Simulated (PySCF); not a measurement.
Gas-phase reaction: SnH4 + H2O → SnO + 3 H2

Energies from PySCF (xtb for GFN2), thermal terms from the rigid-rotor harmonic-oscillator model, ideal gas at 1 bar. † marks an energy on the PBE0/def2-TZVP geometry and frequencies; other levels use their own. All species are closed-shell singlets. Sn: scalar-relativistic def2 core potential, no spin-orbit coupling. The harmonic model lacks anharmonicity and excited electronic states, which grow with temperature; levels with a mode under 35 cm⁻¹ are left out.

ΔH° and ΔS° at 298 K: GFN2-xTB 84 kJ, 209 J/K; HF/def2-TZVP† 200 kJ, 206 J/K; M06-2X/def2-TZVP† 115 kJ, 206 J/K.

Q: With the heat capacities included, give log10 K (1 bar) at 500, 600, 1000, 1200, 1600 K from GFN2-xTB, HF/def2-TZVP†, M06-2X/def2-TZVP†.

A: 
| T (K) | GFN2-xTB | HF/def2-TZVP† | M06-2X/def2-TZVP† |
|---|---|---|---|
| 500 | 2.4 | -10.0 | -1.1 |
| 600 | 3.9 | -6.4 | 1.0 |
| 1000 | 7.2 | 0.9 | 5.3 |
| 1200 | 7.9 | 2.7 | 6.4 |
| 1600 | 8.9 | 4.9 | 7.7 |
